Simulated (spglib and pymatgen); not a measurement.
```yaml
crystal:
  lattice:
    - [-5.47046, 5.47046, 2.75523]
    - [5.47046, -5.47046, 2.75523]
    - [5.47046, 5.47046, -2.75523]
  atoms:
    - { symbol: Hf, position: [0.20495, 0.07313, 0.27808] }
    - { symbol: Hf, position: [0.79505, 0.92687, 0.72192] }
    - { symbol: Hf, position: [0.07313, 0.79505, 0.86818] }
    - { symbol: Hf, position: [0.92687, 0.20495, 0.13182] }
    - { symbol: Hf, position: [0.29505, 0.57313, 0.86818] }
    - { symbol: Hf, position: [0.70495, 0.42687, 0.13182] }
    - { symbol: Hf, position: [0.42687, 0.29505, 0.72192] }
    - { symbol: Hf, position: [0.57313, 0.70495, 0.27808] }
    - { symbol: Hf, position: [0.75000, 0.25000, 0.50000] }
    - { symbol: Hf, position: [0.25000, 0.75000, 0.50000] }
    - { symbol: Mn, position: [0.25000, 0.25000, 0.00000] }
    - { symbol: Mn, position: [0.75000, 0.75000, 0.00000] }
    - { symbol: Sb, position: [0.66342, 0.16342, 0.82684] }
    - { symbol: Sb, position: [0.33658, 0.83658, 0.17316] }
    - { symbol: Sb, position: [0.16342, 0.33658, 0.50000] }
    - { symbol: Sb, position: [0.83658, 0.66342, 0.50000] }
```

Question: Give the reciprocal lattice vectors (with 2π) and the volume of the Brillouin zone.

Answer: rows in 1/Å:
```
0.0000  0.5743  1.1402
0.5743  0.0000  1.1402
0.5743  0.5743  0.0000
```

Zone volume 0.7521 Å⁻³.

Question: How many irreducible k-points remain of a Γ-centred 7×7×7 mesh, with time reversal?

Answer: 40 of 343.

Structure: Materials Project mp-1212462, relaxed with DFT. (spglib and pymatgen; tolerance 0.01 Å.)
